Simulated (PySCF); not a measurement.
Gas-phase reaction: 2 SiH₂(NH₂)₂ ⇌ 2 H₃SiNH₂ + N₂H₂

Computed with PySCF and rigid-rotor harmonic-oscillator thermochemistry at 1 bar. † marks an energy on the PBE0/def2-TZVP geometry and frequencies. CCSD(T) freezes the core. All species are closed-shell singlets. SiH₂(NH₂)₂, H₃SiNH₂: computed as isolated molecules; such fragments, hydroxides, amides, oligomers or adducts are transient or little studied in the gas. CCSD(T) isn't extrapolated to the basis-set limit.

BLYP/def2-TZVP† gives ΔH°(298 K) = 351 kJ.

Problem. What do CCSD(T)/def2-SVP†, HF/def2-TZVP†, ωB97X-V/def2-TZVP† give?

Solution. CCSD(T)/def2-SVP†: 334 kJ; HF/def2-TZVP†: 381 kJ; ωB97X-V/def2-TZVP†: 394 kJ. For scale, ΔH°(298 K) is 351 kJ at this level, 402 kJ at ωB97M-V/def2-TZVP†, and runs from 334 to 443 kJ over the 20 levels computed.
